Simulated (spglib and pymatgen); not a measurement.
**KMg3V3CuO12 in C2/c**

Space group C2/c (No. 15); a = 12.3163 Å, b = 12.8751 Å, c = 6.9625 Å, α = 90.00°, β = 111.65°, γ = 90.00°

| atom | site | symmetry | x | y | z |
|---|---|---|---|---|---|
| K | 4e | 2 | 0.0000 | 0.4850 | 0.2500 |
| Mg | 8f | 1 | 0.2853 | 0.1614 | 0.3748 |
| Mg | 4e | 2 | 0.0000 | 0.2406 | 0.7500 |
| V | 8f | 1 | 0.2359 | 0.3835 | 0.1220 |
| V | 4e | 2 | 0.0000 | 0.2118 | 0.2500 |
| Cu | 4e | 2 | 0.0000 | 0.0028 | 0.2500 |
| O | 8f | 1 | 0.3214 | 0.0053 | 0.3872 |
| O | 8f | 1 | 0.1083 | 0.1190 | 0.2678 |
| O | 8f | 1 | 0.0367 | 0.2844 | 0.4782 |
| O | 8f | 1 | 0.3877 | 0.3913 | 0.1772 |
| O | 8f | 1 | 0.2146 | 0.3135 | 0.3215 |
| O | 8f | 1 | 0.3411 | 0.1721 | 0.1217 |

### Question
How many optical modes are there at Γ, of which symmetry, and which show in IR and Raman spectra?

### Answer
Point group 2/m, 40 atoms in the primitive cell, 120 modes. Γ = 28Ag + 32Bg + 28Au + 32Bu. Acoustic: Au + 2Bu. IR active: 27Au + 30Bu. Raman active: 28Ag + 32Bg. Silent: none. (Labels as in phonopy's character tables, standard setting.)

The structure is the DFT-relaxed one (GGA, GGA+U or r2SCAN) of Materials Project entry mp-1211434. (spglib and pymatgen; tolerance 0.01 Å.)
